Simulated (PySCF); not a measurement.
Gas-phase reaction: 3 HBO2 + 3 H ⇌ B3O3H3 + 3 OH

Energies from PySCF (xtb for GFN2), thermal terms from the rigid-rotor harmonic-oscillator model, ideal gas at 1 bar. 'Table' is the NASA 1993 thermochemical table (part measured, part estimated). After a fit of one offset per element over all species, the range-separated, M06-2X, PBE0/def2-QZVP and CCSD(T)/def2-TZVPP enthalpies, where run, lie to one side of the table for B3O3H3 (+31 kJ/mol): a fault of the table's entry, another state or a shared error of the levels is possible; this was not checked at source. † marks an energy on the PBE0/def2-TZVP geometry and frequencies; other levels use their own. Open shells (unrestricted): H (multiplicity 2), OH (multiplicity 2); the rest are closed-shell singlets. GFN2 has no spin-polarisation term. Spin-orbit splitting is ignored; it lowers the true energy and changes the entropy of OH. B3LYP is the form with VWN-RPA correlation. The table's entry may be an old estimate for HBO2, B3O3H3, OH (not checked at source).

B3LYP/def2-TZVP† gives ΔH°(298 K) = -65.3 kJ.

Task: What does GFN2-xTB give, and where does the table lie?

Result: GFN2-xTB: 238.3 kJ. Table: -71.6 kJ.
